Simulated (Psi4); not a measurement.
CH₆AsBO₂, singlet, geometry from GFN2-xTB, atoms displaced at random by about 0.03 Å a coordinate; B3LYP/STO-3G, gradient in Psi4.

Here is a job for Psi4.
```
memory 2 GB

molecule {
0 1
B    -0.11418599    0.47900798   -0.43456868
As    0.29516328   -0.62542350    1.28957061
H    -0.91371834   -1.34897082    1.14779808
H    -0.43223065    0.47771738    2.15672376
O    -0.34753766    1.89587354   -0.51773123
H    -0.29104912    2.35317546    0.29189497
O    -0.20441103   -0.25579696   -1.52421595
C    -0.45027150    0.20112643   -2.81681300
H     0.37225505   -0.11070626   -3.47996355
H    -1.40190285   -0.12317373   -3.18866534
H    -0.39187975    1.25388713   -2.86771779
symmetry c1
no_reorient
no_com
}

set {
  basis sto-3g
}

gradient('b3lyp')
print_variables()
```

What the program printed (banner, timings and long lists left out):

```
gradient() will perform analytic gradient computation.

   => Loading Basis Set <=

    Name: STO-3G
    Role: ORBITAL
    Keyword: BASIS

         ---------------------------------------------------------
                                   SCF
               by Justin Turney, Rob Parrish, Andy Simmonett
                          and Daniel G. A. Smith
                              RKS Reference
         ---------------------------------------------------------

  ==> Geometry <==

    Molecular point group: c1
    Full point group: C1

    Geometry (in Angstrom), charge = 0, multiplicity = 1:

       Center              X                  Y                   Z               Mass
    ------------   -----------------  -----------------  -----------------  -----------------
         B           -0.114185990000     0.479007980000    -0.434568680000    11.009305360000
         AS           0.295163280000    -0.625423500000     1.289570610000    74.921594570000
         H           -0.913718340000    -1.348970820000     1.147798080000     1.007825032230
         H           -0.432230650000     0.477717380000     2.156723760000     1.007825032230
         O           -0.347537660000     1.895873540000    -0.517731230000    15.994914619570
         H           -0.291049120000     2.353175460000     0.291894970000     1.007825032230
         O           -0.204411030000    -0.255796960000    -1.524215950000    15.994914619570
         C           -0.450271500000     0.201126430000    -2.816813000000    12.000000000000
         H            0.372255050000    -0.110706260000    -3.479963550000     1.007825032230
         H           -1.401902850000    -0.123173730000    -3.188665340000     1.007825032230
         H           -0.391879750000     1.253887130000    -2.867717790000     1.007825032230

  Running in c1 symmetry.

  Rotational constants: A =      0.22434  B =      0.04902  C =      0.04095 [cm^-1]
  Rotational constants: A =   6725.47106  B =   1469.43309  C =   1227.56814 [MHz]
  Nuclear repulsion =  318.584235471326053

  Charge       = 0
  Multiplicity = 1
  Electrons    = 66
  Nalpha       = 33
  Nbeta        = 33

  ==> Algorithm <==

  SCF Algorithm Type is DF.
  DIIS enabled.
  MOM disabled.
  Fractional occupation disabled.
  Guess Type is SAD.
  Energy threshold   = 1.00e-08
  Density threshold  = 1.00e-08
  Integral threshold = 1.00e-12

  ==> Primary Basis <==

  Basis Set: STO-3G
    Blend: STO-3G
    Number of shells: 26
    Number of basis functions: 44
    Number of Cartesian functions: 45
    Spherical Harmonics?: true
    Max angular momentum: 2

  ==> DFT Potential <==

   => LibXC <=

    Version 7.1.2
    S. Lehtola, C. Steigemann, M. J. T. Oliveira, and M. A. L. Marques,  SoftwareX 7, 1–5 (2018) (10.1016/j.softx.2017.11.002)

   => Composite Functional: B3LYP <=

    B3LYP Hyb-GGA Exchange-Correlation Functional

    P. J. Stephens, F. J. Devlin, C. F. Chabalowski, and M. J. Frisch,  J. Phys. Chem. 98, 11623 (1994) (10.1021/j100096a001)

    Deriv               =              1
    GGA                 =           TRUE
    Meta                =          FALSE

    Exchange Hybrid     =           TRUE
    MP2 Hybrid          =          FALSE

   => Exchange Functionals <=

    0.0800   Slater exchange
    0.7200         Becke 88

   => Exact (HF) Exchange <=

    0.2000               HF

   => Correlation Functionals <=

    0.1900   Vosko, Wilk & Nusair (VWN5_RPA)
    0.8100   Lee, Yang & Parr

   => LibXC Density Thresholds  <==

    XC_HYB_GGA_XC_B3LYP:  1.00E-15

   => Molecular Quadrature <=

    Radial Scheme          =       TREUTLER
    Pruning Scheme         =           NONE
    Nuclear Scheme         =       TREUTLER

    Blocking Scheme        =         OCTREE
    BS radius alpha        =              1
    Pruning alpha          =              1
    Radial Points          =             75
    Spherical Points       =            302
    Total Points           =         232947
    Total Blocks           =           1843
    Max Points             =            256
    Max Functions          =             41
    Weights Tolerance      =       1.00E-15

   => Loading Basis Set <=

    Name: (STO-3G AUX)
    Role: JKFIT
    Keyword: DF_BASIS_SCF

  ==> Integral Setup <==

  SCF_SUBTYPE=INCORE selected. In-core MEM_DF algorithm will be used.
  Using in-core AOs.

  ==> MemDFJK: Density-Fitted J/K Matrices <==

    J tasked:                   Yes
    K tasked:                   Yes
    wK tasked:                   No
    Algorithm:                 Core
    Schwarz Cutoff:           1E-12
    Mask sparsity (%):       5.1653
    Fitting Condition:        1E-10

   => Auxiliary Basis Set <=

  Basis Set: (STO-3G AUX)
    Blend: DEF2-UNIVERSAL-JKFIT
    Number of shells: 196
    Number of basis functions: 678
    Number of Cartesian functions: 855
    Spherical Harmonics?: true
    Max angular momentum: 5

  Minimum eigenvalue in the overlap matrix is 2.1967013403E-01.
  Reciprocal condition number of the overlap matrix is 9.4809399109E-02.
    Using symmetric orthogonalization.

  ==> Pre-Iterations <==

  SCF Guess: Superposition of Atomic Densities via on-the-fly atomic UHF (no occupation information).

   -------------------------
    Irrep   Nso     Nmo
   -------------------------
     A         44      44
   -------------------------
    Total      44      44
   -------------------------

  ==> Iterations <==

                           Total Energy        Delta E     RMS |[F,P]|

   @DF-RKS iter SAD: -2421.06898905645403   -2.42107e+03   0.00000e+00
   @DF-RKS iter   1: -2424.43757251677835   -3.36858e+00   1.45069e-02 DIIS/ADIIS
   @DF-RKS iter   2: -2424.50149051031212   -6.39180e-02   1.33609e-02 DIIS/ADIIS
   @DF-RKS iter   3: -2424.78825743367724   -2.86767e-01   1.97399e-03 DIIS/ADIIS
   @DF-RKS iter   4: -2424.79335778915856   -5.10036e-03   8.40240e-04 DIIS/ADIIS
   @DF-RKS iter   5: -2424.79427076317597   -9.12974e-04   2.32211e-04 DIIS/ADIIS
[...]
  @DF-RKS Final Energy: -2424.79434593973565
    Total Energy =                      -2424.7943459397361039
[...]

Properties computed using the SCF density matrix

 Multipole Moments:

 ------------------------------------------------------------------------------------
     Multipole            Electronic (a.u.)      Nuclear  (a.u.)        Total (a.u.)
 ------------------------------------------------------------------------------------

 L = 1.  Multiply by 2.5417464519 to convert [e a0] to [Debye]
 Dipole X            :          1.5460942           -1.9016047           -0.3555106
 Dipole Y            :          3.2387513           -2.6732731            0.5654782
 Dipole Z            :         -2.6210061            2.2801462           -0.3408599
 Magnitude           :                                                    0.7498925

 ------------------------------------------------------------------------------------

         ------------------------------------------------------------
                                   SCF GRAD
                          Rob Parrish, Justin Turney,
                       Andy Simmonett, and Alex Sokolov
         ------------------------------------------------------------

  ==> Geometry <==

    Molecular point group: c1
    Full point group: C1

    Geometry (in Angstrom), charge = 0, multiplicity = 1:

       Center              X                  Y                   Z               Mass
    ------------   -----------------  -----------------  -----------------  -----------------
         B           -0.114185990000     0.479007980000    -0.434568680000    11.009305360000
         AS           0.295163280000    -0.625423500000     1.289570610000    74.921594570000
         H           -0.913718340000    -1.348970820000     1.147798080000     1.007825032230
         H           -0.432230650000     0.477717380000     2.156723760000     1.007825032230
         O           -0.347537660000     1.895873540000    -0.517731230000    15.994914619570
         H           -0.291049120000     2.353175460000     0.291894970000     1.007825032230
         O           -0.204411030000    -0.255796960000    -1.524215950000    15.994914619570
         C           -0.450271500000     0.201126430000    -2.816813000000    12.000000000000
         H            0.372255050000    -0.110706260000    -3.479963550000     1.007825032230
         H           -1.401902850000    -0.123173730000    -3.188665340000     1.007825032230
         H           -0.391879750000     1.253887130000    -2.867717790000     1.007825032230

  Nuclear repulsion =  318.584235471326053

  ==> Basis Set <==

  Basis Set: STO-3G
    Blend: STO-3G
    Number of shells: 26
    Number of basis functions: 44
    Number of Cartesian functions: 45
    Spherical Harmonics?: true
    Max angular momentum: 2

  ==> DFJKGrad: Density-Fitted SCF Gradients <==

    Gradient:                    1
    J tasked:                  Yes
    K tasked:                  Yes
    wK tasked:                  No
    Integrals threads:           1
    Schwarz Cutoff:          1E-12
    Fitting Condition:       1E-10

   => Auxiliary Basis Set <=

  Basis Set: (STO-3G AUX)
    Blend: DEF2-UNIVERSAL-JKFIT
    Number of shells: 196
    Number of basis functions: 678
    Number of Cartesian functions: 855
    Spherical Harmonics?: true
    Max angular momentum: 5

  ==> DFT Potential <==

   => LibXC <=

    Version 7.1.2
    S. Lehtola, C. Steigemann, M. J. T. Oliveira, and M. A. L. Marques,  SoftwareX 7, 1–5 (2018) (10.1016/j.softx.2017.11.002)

   => Composite Functional: B3LYP <=

    B3LYP Hyb-GGA Exchange-Correlation Functional

    P. J. Stephens, F. J. Devlin, C. F. Chabalowski, and M. J. Frisch,  J. Phys. Chem. 98, 11623 (1994) (10.1021/j100096a001)

    Deriv               =              1
    GGA                 =           TRUE
    Meta                =          FALSE

    Exchange Hybrid     =           TRUE
    MP2 Hybrid          =          FALSE

   => Exchange Functionals <=

    0.0800   Slater exchange
    0.7200         Becke 88

   => Exact (HF) Exchange <=

    0.2000               HF

   => Correlation Functionals <=

    0.1900   Vosko, Wilk & Nusair (VWN5_RPA)
    0.8100   Lee, Yang & Parr

   => LibXC Density Thresholds  <==

    XC_HYB_GGA_XC_B3LYP:  1.00E-15

   => Molecular Quadrature <=

    Radial Scheme          =       TREUTLER
    Pruning Scheme         =           NONE
    Nuclear Scheme         =       TREUTLER

    Blocking Scheme        =         OCTREE
    BS radius alpha        =              1
    Pruning alpha          =              1
    Radial Points          =             75
    Spherical Points       =            302
    Total Points           =         232947
    Total Blocks           =           1843
    Max Points             =            256
    Max Functions          =             41
    Weights Tolerance      =       1.00E-15

  -Total Gradient:
     Atom            X                  Y                   Z
    ------   -----------------  -----------------  -----------------
       1        0.003369916466    -0.056752280948    -0.051200912562
       2        0.005525644240    -0.057250157954    -0.008236431635
       3        0.018282365391     0.012506168121     0.001548140165
       4       -0.018769361157     0.029080609084     0.017489177549
       5       -0.000194676837     0.093589961127     0.101684982514
       6       -0.009356635269    -0.041986502040    -0.096372640122
       7       -0.006356314716     0.050657070791    -0.014874187311
       8       -0.025809578482    -0.006649705652     0.029864573966
       9       -0.000020279941     0.014562828109     0.006940241021
      10        0.025480237866     0.012937446078     0.011706139671
      11        0.007780676237    -0.050664370940     0.001285594692

  Variable Map:
  ----------------------------------------------------------------------------
[...]
  Array Variable Map:
  ----------------------------------------------------------------------------
[...]
[...]
```
